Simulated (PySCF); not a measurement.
PySCF input for C₄H₄BrF, SMILES CC(Br)=C=CF, SMD-PBE0/def2-SVP. Geometry optimised at r2SCAN-D4/def2-SVP. The structure was generated by enumeration, and PubChem lists no compound with its InChIKey, so it may never have been made.

```python
import numpy as np
from pyscf import gto, scf, dft
from pyscf.solvent import smd

mol = gto.M(
    atom='''
    C    -1.54530512   -1.23749149    0.88395417
    C    -0.36939584   -0.45806078    0.39175384
    Br   -0.84754866    1.22256142   -0.43454933
    C     0.89468334   -0.78888342    0.45953767
    C     2.16485736   -1.09704413    0.57727185
    F     2.83944916   -1.79866111   -0.34628518
    H    -1.21233388   -2.17876037    1.34363322
    H    -2.11172449   -0.65015890    1.62407608
    H    -2.22967303   -1.46287062    0.05068792
    H     2.79385328   -0.82103069    1.43229093
    ''',
    basis='def2-SVP',
    charge=0,
    spin=0,
    max_memory=1600,
    verbose=3,
)
mf = dft.RKS(mol, xc='pbe0').density_fit(auxbasis='def2-universal-jkfit')
mf.grids.level = 3
mf.conv_tol = 1e-9
mf.max_cycle = 100
mf.kernel()
res = {}
for name in ['water', 'acetone', 'acetonitrile']:
    s = mf.SMD()
    s.with_solvent.solvent, s.with_solvent.sasa_ng = name, 302
    s.kernel(mf.make_rdm1())
    res[name] = (s.e_tot, s.with_solvent.get_cds(), s.dip_moment(), s.mo_energy, s.converged)
    print(f'SMD {name}: dG(solv) = {(s.e_tot - mf.e_tot) * 627.509474:.3f} kcal/mol, of which CDS {res[name][1] * 627.509474:.3f}')
```

Log of the run:

```
converged SCF energy = -2827.6758364853
converged SCF energy = -2827.67652945131
Dipole moment(X, Y, Z, Debye): -0.88611, -0.89810,  2.17149
SMD water: dG(solv) = -0.435 kcal/mol, of which CDS 3.394
converged SCF energy = -2827.68375852237
Dipole moment(X, Y, Z, Debye): -0.87876, -0.88343,  2.14173
SMD acetone: dG(solv) = -4.971 kcal/mol, of which CDS -1.357
converged SCF energy = -2827.68348526702
Dipole moment(X, Y, Z, Debye): -0.88294, -0.89184,  2.15867
SMD acetonitrile: dG(solv) = -4.800 kcal/mol, of which CDS -1.063
```

The run converged.
